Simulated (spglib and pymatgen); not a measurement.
**NaIrO₃ structure problem**

NaIrO3: orthorhombic, a = 3.0771 Å, b = 10.1441 Å, c = 7.1617 Å, α = 90.00°, β = 90.00°, γ = 90.00°.

Problem. Compute d for (-2 -1 3) and (0 -1 3) and their interplanar angle.

Solution. d(-2 -1 3) = 1.283 Å, d(0 -1 3) = 2.324 Å, angle between normals 56.5°; both lie in the zone [031].

Problem. Give the spacings of the planes (1 -1 2) and (332) and the angle between them.

Solution. d(1 -1 2) = 2.274 Å, d(332) = 0.947 Å, angle between normals 38.1°; both lie in the zone [-4 2 3].

Problem. Give the spacings of the planes (-1 3 -1) and (-2 3 0) and the angle between them.

Solution. d(-1 3 -1) = 2.169 Å, d(-2 3 0) = 1.400 Å, angle between normals 24.9°; both lie in the zone [323].

Structure: Materials Project mp-1079568, relaxed with DFT. Analysis: spglib and pymatgen, 0.01 Å.
